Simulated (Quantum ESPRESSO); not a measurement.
# A self-consistent single point of Cs (Im-3m, 1 atom in the cell) with Quantum ESPRESSO

Method of the run: PBE, PseudoDojo standard norm-conserving (PBE) pseudopotentials (plane waves; Quantum ESPRESSO).

Input as run:

```fortran
&CONTROL
  calculation = 'scf'
  outdir = './tmp/'
  pseudo_dir = './'
  tprnfor = .true.
  tstress = .true.
/
&SYSTEM
  ibrav = 0
  nat = 1
  ntyp = 1
  ecutwfc = 50
  occupations = 'smearing'
  smearing = 'fd'
  degauss = 0.0099958
/
&ELECTRONS
  conv_thr = 1.0d-9
/
ATOMIC_SPECIES
Cs   132.9055  Cs.upf
ATOMIC_POSITIONS {crystal}
Cs    0.000000000    0.000000000    0.000000000
K_POINTS {automatic}
5 5 5  0 0 0
CELL_PARAMETERS {angstrom}
  -3.055490000     3.055490000     3.055490000
   3.055490000    -3.055490000     3.055490000
   3.055490000     3.055490000    -3.055490000
```

Output, abridged:

```
     Message from routine setup:
     using ibrav=0 with symmetry is DISCOURAGED, use correct ibrav instead
     G-vector sticks info
     --------------------
     sticks:   dense  smooth     PW     G-vecs:    dense   smooth      PW
     Sum        1501    1501    415                36753    36753    5473

     bravais-lattice index     =            0
     lattice parameter (alat)  =      10.0009  a.u.
     unit-cell volume          =     770.0150 (a.u.)^3
     number of atoms/cell      =            1
     number of atomic types    =            1
     number of electrons       =         9.00
     number of Kohn-Sham states=            9
     kinetic-energy cutoff     =      50.0000  Ry
     charge density cutoff     =     200.0000  Ry
     scf convergence threshold =      1.0E-09
     mixing beta               =       0.7000
     number of iterations used =            8  plain     mixing
     Exchange-correlation= PBE
                           (   1   4   3   4   0   0   0)

     crystal axes: (cart. coord. in units of alat)
               a(1) = (  -0.577350   0.577350   0.577350 )
               a(2) = (   0.577350  -0.577350   0.577350 )
               a(3) = (   0.577350   0.577350  -0.577350 )

     reciprocal axes: (cart. coord. in units 2 pi/alat)
               b(1) = (  0.000000  0.866025  0.866025 )
               b(2) = (  0.866025  0.000000  0.866025 )
               b(3) = (  0.866025  0.866025  0.000000 )

     ./Cs.upf
     Pseudo is Norm-conserving + core correction, Zval =  9.0
     Using radial grid of 2414 points,  8 beta functions with:

     atomic species   valence    mass     pseudopotential
     Cs                9.00   132.90550     Cs( 1.00)

     48 Sym. Ops., with inversion, found

   Cartesian axes

     site n.     atom                  positions (alat units)
         1        Cs     tau(   1) = (   0.0000000   0.0000000   0.0000000  )

     number of k points=    10  Fermi-Dirac smearing, width (Ry)=  0.0100
                       cart. coord. in units 2pi/alat
        k(    1) = (   0.0000000   0.0000000   0.0000000), wk =   0.0160000
        k(    2) = (   0.1732051   0.1732051   0.0000000), wk =   0.1920000
        k(    3) = (   0.3464102   0.3464102   0.0000000), wk =   0.1920000
   [... 7 lines left out ...]

     Dense  grid:    36753 G-vectors     FFT dimensions: (  45,  45,  45)

     Initial potential from superposition of free atoms

     starting charge       8.9619, renormalised to       9.0000

     Self-consistent Calculation

     iteration #  1     ecut=    50.00 Ry     beta= 0.70
     Davidson diagonalization with overlap
     ethr =  1.00E-02,  avg # of iterations =  7.7

     Threshold (ethr) on eigenvalues was too large:
     Diagonalizing with lowered threshold

     Davidson diagonalization with overlap
     ethr =  1.59E-05,  avg # of iterations = 10.9

     total energy              =     -46.75584905 Ry
     estimated scf accuracy    <       0.00140157 Ry

     iteration #  2     ecut=    50.00 Ry     beta= 0.70
     Davidson diagonalization with overlap
     ethr =  1.56E-05,  avg # of iterations =  2.0

     total energy              =     -46.75616387 Ry
     estimated scf accuracy    <       0.00007086 Ry

     iteration #  3     ecut=    50.00 Ry     beta= 0.70
     Davidson diagonalization with overlap
     ethr =  7.87E-07,  avg # of iterations =  4.7

     total energy              =     -46.75617518 Ry
     estimated scf accuracy    <       0.00000646 Ry

     iteration #  4     ecut=    50.00 Ry     beta= 0.70
     Davidson diagonalization with overlap
     ethr =  7.18E-08,  avg # of iterations =  2.5

     total energy              =     -46.75617600 Ry
     estimated scf accuracy    <       0.00000008 Ry

     iteration #  5     ecut=    50.00 Ry     beta= 0.70
     Davidson diagonalization with overlap
     ethr =  9.35E-10,  avg # of iterations =  4.9

     total energy              =     -46.75617610 Ry
     estimated scf accuracy    <       0.00000001 Ry

     iteration #  6     ecut=    50.00 Ry     beta= 0.70
     Davidson diagonalization with overlap
     ethr =  1.18E-10,  avg # of iterations =  3.1

     End of self-consistent calculation

          k = 0.0000 0.0000 0.0000 (  4585 PWs)   bands (ev):

   -21.5773  -8.3168  -8.3168  -8.3168   0.5952   4.7811   4.7812   4.7813
     5.6429

          k = 0.1732 0.1732 0.0000 (  4608 PWs)   bands (ev):

   -21.5749  -8.3667  -8.3331  -8.3169   1.0243   4.2599   4.4020   5.2173
     5.4321

   [... 8 blocks of this kind left out ...]

     the Fermi energy is     2.2735 ev

!    total energy              =     -46.75617611 Ry
     estimated scf accuracy    <          1.4E-10 Ry
     smearing contrib. (-TS)   =      -0.00490521 Ry
     internal energy E=F+TS    =     -46.75127090 Ry

     The total energy is F=E-TS. E is the sum of the following terms:
     one-electron contribution =     -17.53757485 Ry
     hartree contribution      =       9.98239375 Ry
     xc contribution           =     -13.66994629 Ry
     ewald contribution        =     -25.52614351 Ry

     convergence has been achieved in   6 iterations

     Forces acting on atoms (cartesian axes, Ry/au):

     atom    1 type  1   force =     0.00000000    0.00000000    0.00000000

     Total force =     0.000000     Total SCF correction =     0.000000

          total   stress  (Ry/bohr**3)                   (kbar)     P=        0.37
   0.00000254  -0.00000000  -0.00000000            0.37       -0.00       -0.00
  -0.00000000   0.00000254  -0.00000000           -0.00        0.37       -0.00
  -0.00000000  -0.00000000   0.00000254           -0.00       -0.00        0.37

   JOB DONE.
```

The run converged in 6 iterations.

The starting cell has typed, rounded lattice constants, without a prior relaxation at this level. Its lattice was rescaled by a random factor within 2.5 % of one.
